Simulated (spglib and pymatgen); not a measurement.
NdGaCo in Pnma

Space group Pnma (No. 62); a = 7.0581 Å, b = 4.3244 Å, c = 7.4712 Å, α = 90.00°, β = 90.00°, γ = 90.00°

| atom | site | symmetry | x | y | z |
|---|---|---|---|---|---|
| Nd | 4c | .m. | 0.0207 | 0.2500 | 0.1894 |
| Ga | 4c | .m. | 0.1661 | 0.2500 | 0.5776 |
| Co | 4c | .m. | 0.1967 | 0.7500 | 0.3967 |

Question: Decompose the zone-centre vibrations into irreducible representations and say which are IR or Raman active.

Answer: Point group mmm, 12 atoms in the primitive cell, 36 modes. Γ = 6Ag + 3B1g + 6B2g + 3B3g + 3Au + 6B1u + 3B2u + 6B3u. Acoustic: B1u + B2u + B3u. IR active: 5B1u + 2B2u + 5B3u. Raman active: 6Ag + 3B1g + 6B2g + 3B3g. Silent: 3Au. (Labels as in phonopy's character tables, standard setting.)

The structure is the DFT-relaxed one (GGA, GGA+U or r2SCAN) of Materials Project entry mp-1103578. (spglib and pymatgen; tolerance 0.01 Å.)
